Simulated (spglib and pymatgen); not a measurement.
Space group R-3m, hexagonal axes (No. 166); a = 3.9302 Å, b = 3.9302 Å, c = 20.1881 Å, α = 90.00°, β = 90.00°, γ = 120.00°

| atom | site | symmetry | x | y | z |
|---|---|---|---|---|---|
| La | 3a | -3m | 0.0000 | 0.0000 | 0.0000 |
| Tm | 3b | -3m | 0.0000 | 0.0000 | 0.5000 |
| S | 6c | 3m | 0.0000 | 0.0000 | 0.2403 |

### Question
Expand the sites to the full conventional cell.

### Answer
12 atoms, in fractional coordinates:

```json
[
 {"atom": "La", "x": "0.0000", "y": "0.0000", "z": "0.0000"},
 {"atom": "La", "x": "0.3333", "y": "0.6667", "z": "0.6667"},
 {"atom": "La", "x": "0.6667", "y": "0.3333", "z": "0.3333"},
 {"atom": "Tm", "x": "0.0000", "y": "0.0000", "z": "0.5000"},
 {"atom": "Tm", "x": "0.3333", "y": "0.6667", "z": "0.1667"},
 {"atom": "Tm", "x": "0.6667", "y": "0.3333", "z": "0.8333"},
 {"atom": "S", "x": "0.0000", "y": "0.0000", "z": "0.2403"},
 {"atom": "S", "x": "0.0000", "y": "0.0000", "z": "0.7597"},
 {"atom": "S", "x": "0.3333", "y": "0.6667", "z": "0.4264"},
 {"atom": "S", "x": "0.3333", "y": "0.6667", "z": "0.9070"},
 {"atom": "S", "x": "0.6667", "y": "0.3333", "z": "0.0930"},
 {"atom": "S", "x": "0.6667", "y": "0.3333", "z": "0.5736"}
]
```

Structure: Materials Project mp-1222701, relaxed with DFT. By spglib and pymatgen, symprec 0.01 Å.
